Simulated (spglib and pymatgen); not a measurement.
```
CELL_PARAMETERS angstrom
      2.55694    -1.38413     0.00000
      2.55694     1.38413     0.00000
     -1.92904     0.00000     4.68472
ATOMIC_POSITIONS crystal
  Li 0.50000 0.50000 0.50000
  Ni 0.00000 0.00000 0.00000
  O  0.72761 0.72761 0.22606
  O  0.27239 0.27239 0.77394
```

**Question.** Compute the reciprocal basis b1, b2, b3 (a_i·b_j = 2π δ_ij).

**Answer.** rows in 1/Å:
```
 1.2287  -2.2697   0.5059
 1.2287   2.2697   0.5059
 0.0000   0.0000   1.3412
```

Zone volume 7.480 Å⁻³.

**Question.** How many irreducible k-points remain of a Γ-centred 18×18×10 mesh, with time reversal?

**Answer.** 866 of 3240.

Structure: Materials Project mp-865631, relaxed with DFT. Worked out with spglib and pymatgen to 0.01 Å.
